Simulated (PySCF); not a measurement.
H$_{2}$I$_{2}$Si (SMILES I[SiH2]I), singlet, at a GFN2-xTB geometry (all electrons, no relativity). Base run: PySCF with SVWN5/3-21G.

PySCF was given this input:
```python
from pyscf import gto, scf, dft

mol = gto.M(
    atom='''
Si    0.002634   -1.216154    0.045901
I     2.007834    0.202067   -0.015650
I    -2.008692    0.193985    0.000701
H     0.009188   -1.936042    1.300149
H    -0.000602   -2.028559   -1.150513
''',
    basis='3-21g',
    charge=0,
    spin=0,
    verbose=4,
)

mf = dft.RKS(mol)
mf.xc = 'lda,vwn'
mf.kernel()
```

Variants of this job, named by their change:

```
change            basis functions        E (Eh)  HOMO (eV)  HOMO-LUMO gap (eV)  dipole (D)
----------------  ---------------  ------------  ---------  ------------------  ----------
base                           79  -14056.32154      -6.58                4.14        1.46
basis = STO-3G                 65  -13979.64536      -4.02                5.15        2.59
basis = 6-311G**              ___           ___        ___                 ___         ___
```

Problem. Some entries are withheld; supply them.

Solution. 
- basis = 6-311G**, basis functions: 162
- basis = 6-311G**, E (Eh): -14116.92958
- basis = 6-311G**, HOMO (eV): -6.79
- basis = 6-311G**, HOMO-LUMO gap (eV): 4.22
- basis = 6-311G**, dipole (D): 1.35

Totals compare only among sets that treat the same electrons; sets with core potentials leave the core out.
